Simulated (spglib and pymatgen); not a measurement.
Input:

```
CELL_PARAMETERS angstrom
      4.44881     0.00000     0.00000
      0.00000     4.44881     0.00000
      0.00000     0.00000     9.52665
ATOMIC_POSITIONS crystal
  Ba 0.00000 0.50000 0.65883
  Ba 0.50000 0.00000 0.34117
  Cu 0.00000 0.00000 0.00000
  Cu 0.50000 0.50000 0.00000
  Te 0.50000 0.00000 0.84088
  Te 0.00000 0.50000 0.15912
  F  0.50000 0.50000 0.50000
  F  0.00000 0.00000 0.50000
```

Question: Determine the space group and list the independent atoms.

Answer: Tetragonal, point group 4/mmm, Pearson symbol tP8; the primitive cell holds 8 atoms. Sites, in one of the equivalent choices of origin:

Space group P4/nmm, origin choice 1 (No. 129); a = b = 4.4488 Å, c = 9.5267 Å, α = β = γ = 90.00°

| atom | site | symmetry | x | y | z |
|---|---|---|---|---|---|
| Ba | 2c | 4mm | 0.5000 | 0.0000 | 0.3412 |
| Cu | 2a | -4m2 | 0.0000 | 0.0000 | 0.0000 |
| Te | 2c | 4mm | 0.0000 | 0.5000 | 0.1591 |
| F | 2b | -4m2 | 0.5000 | 0.5000 | 0.5000 |

The structure is the DFT-relaxed one (GGA, GGA+U or r2SCAN) of Materials Project entry mp-13287. (spglib and pymatgen; tolerance 0.01 Å.)
